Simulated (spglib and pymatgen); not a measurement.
**FePO4 in Cmcm**

Space group Cmcm (No. 63); a = 5.2745 Å, b = 7.9268 Å, c = 6.4501 Å, α = β = γ = 90.00°

```json
[
 {"atom": "Fe", "site": "4a", "symmetry": "2/m..", "x": "0.0000", "y": "0.0000", "z": "0.0000"},
 {"atom": "P", "site": "4c", "symmetry": "m2m", "x": "0.0000", "y": "0.3466", "z": "0.2500"},
 {"atom": "O", "site": "8f", "symmetry": "m..", "x": "0.0000", "y": "0.2400", "z": "0.0527"},
 {"atom": "O", "site": "8g", "symmetry": "..m", "x": "0.2427", "y": "0.4631", "z": "0.2500"}
]
```

Problem. List all atoms of the conventional cell.

Solution. 24 atoms, in fractional coordinates:

```
atom       x       y       z
----  ------  ------  ------
Fe    0.0000  0.0000  0.0000
Fe    0.0000  0.0000  0.5000
Fe    0.5000  0.5000  0.0000
Fe    0.5000  0.5000  0.5000
P     0.0000  0.3466  0.2500
P     0.0000  0.6534  0.7500
P     0.5000  0.1534  0.7500
P     0.5000  0.8466  0.2500
O     0.0000  0.2400  0.0527
O     0.0000  0.2400  0.4473
O     0.0000  0.7600  0.5527
O     0.0000  0.7600  0.9473
O     0.5000  0.2600  0.5527
O     0.5000  0.2600  0.9473
O     0.5000  0.7400  0.0527
O     0.5000  0.7400  0.4473
O     0.2427  0.4631  0.2500
O     0.2427  0.5369  0.7500
O     0.2573  0.0369  0.7500
O     0.2573  0.9631  0.2500
O     0.7427  0.0369  0.7500
O     0.7427  0.9631  0.2500
O     0.7573  0.4631  0.2500
O     0.7573  0.5369  0.7500
```

The structure is the DFT-relaxed one (GGA, GGA+U or r2SCAN) of Materials Project entry mp-25303. Worked out with spglib and pymatgen to 0.01 Å.
